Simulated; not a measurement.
## By hand: energy of one form of GaN over another

We look at the energy of one form of GaN over another. The value is E(A) − E(B), in meV per atom.

A: GaN (NiAs type, P6₃/mmc), 4 atoms in the cell; this is a structure built by hand that this text hasn't matched to a measured one.
```xyz
4
Lattice="3.0055 0.0000 0.0000 -1.5027 2.6028 0.0000 0.0000 0.0000 5.0957" Properties=species:S:1:pos:R:3 pbc="T T T"
Ga     0.0000     0.0000     0.0000
Ga     0.0000     0.0000     2.5479
N      0.0000     1.7352     1.2739
N      1.5027     0.8676     3.8218
```

B: GaN (rock salt, Fm-3m), 2 atoms in the cell; this is a structure built by hand that this text hasn't matched to a measured one.
```
GaN
1.0
    0.00000     2.13423     2.13423
    2.13423     0.00000     2.13423
    2.13423     2.13423     0.00000
Ga N
1 1
Direct
  0.00000   0.00000   0.00000
  0.50000   0.50000   0.50000
```

The program with PAW potentials; structures come from PBE relaxations, nuclei static, no net charge. The program runs with its PAW set soft_1. Other levels take these structures. The lattices are those relaxed with PBE, so at other levels the solids can be strained, which adds to the spread. A dispersion term (D3(BJ), or D4 for r2SCAN) was computed beside these levels and is taken off wherever the name lacks it. No phonons were computed, so the higher form may be unstable once its symmetry is let go.

Total energies of the cells in eV, at zero smearing width. They compare only within one column; the weights balance every element.

| cell | atoms | weight | r2SCAN | PBEsol |
|---|---|---|---|---|
| A: GaN (NiAs type) | 4 | +1 | -8350.25451 | -8243.40405 |
| B: GaN (rock salt) | 2 | −2 | -4175.42221 | -4121.97821 |

r2SCAN: (-8350.25451) − 2 × (-4175.42221) = 0.590 eV; dividing by 4 atoms gives 147 meV/atom.

PBEsol: (-8243.40405) − 2 × (-4121.97821) = 0.552 eV; dividing by 4 atoms gives 138 meV/atom.

What follows from the r2SCAN value: Against the thermal energy at 300 K, k_BT = 25.9 meV, the difference of 147.5 meV per atom is 5.7 k_BT. To turn the order at 1000 K, where k_BT = 86.2 meV, the higher one would need 1.7 k_B per atom more entropy.
